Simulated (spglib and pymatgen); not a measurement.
## Zr₂Al: a form to analyse

```cif
data_Al4Zr8
_chemical_formula_sum 'Zr8 Al4'
_space_group_name_H-M_alt 'I4/mcm'
_space_group_IT_number 140
_space_group_name_Hall '-I 4 2c'
_cell_length_a 6.84689
_cell_length_b 6.84689
_cell_length_c 5.37703
_cell_angle_alpha 90.000
_cell_angle_beta 90.000
_cell_angle_gamma 90.000
loop_
_atom_site_label
_atom_site_type_symbol
_atom_site_symmetry_multiplicity
_atom_site_Wyckoff_symbol
_atom_site_fract_x
_atom_site_fract_y
_atom_site_fract_z
_atom_site_occupancy
Zr1 Zr 8 h 0.15140 0.34860 0.00000 1
Al1 Al 4 a 0.00000 0.00000 0.25000 1
```

Compute the powder pattern for Cu Kα radiation (λ = 1.54184 Å).

Simulated powder pattern, Cu Kα, λ = 1.54184 Å (kinematic, ideal powder, no thermal factors, no anomalous dispersion; the 30 strongest lines at most, above 1 %, up to 2θ = 90°):

| 2θ (°) | I/Imax (%) | hkl |
|---|---|---|
| 18.32 | 6.6 | (110) |
| 26.03 | 2.6 | (200) |
| 33.33 | 16 | (002) |
| 33.68 | 100 | (211) |
| 37.14 | 2.1 | (220) |
| 38.29 | 14 | (112) |
| 41.72 | 23 | (310) |
| 42.77 | 9.6 | (202) |
| 51.00 | 3.7 | (321) |
| 53.54 | 4.6 | (400) |
| 54.41 | 7.1 | (312) |
| 57.07 | 5.4 | (330) |
| 58.14 | 8.6 | (411) |
| 59.79 | 19 | (213) |
| 60.47 | 2.5 | (420) |
| 64.54 | 11 | (402) |
| 67.72 | 12 | (332) |
| 69.99 | 3.2 | (004) |
| 72.52 | 1.3 | (323) |
| 77.08 | 13 | (521) |
| 78.52 | 3.6 | (413) |
| 79.13 | 2.0 | (440) |
| 84.91 | 5.8 | (314) |
| 85.00 | 2.9 | (600) |
| 88.61 | 1.3 | (442) |
| 88.81 | 2.1 | (611) |

Coordinates from mp-12773 of the Materials Project (computed, not measured). Analysis: spglib and pymatgen, 0.01 Å.
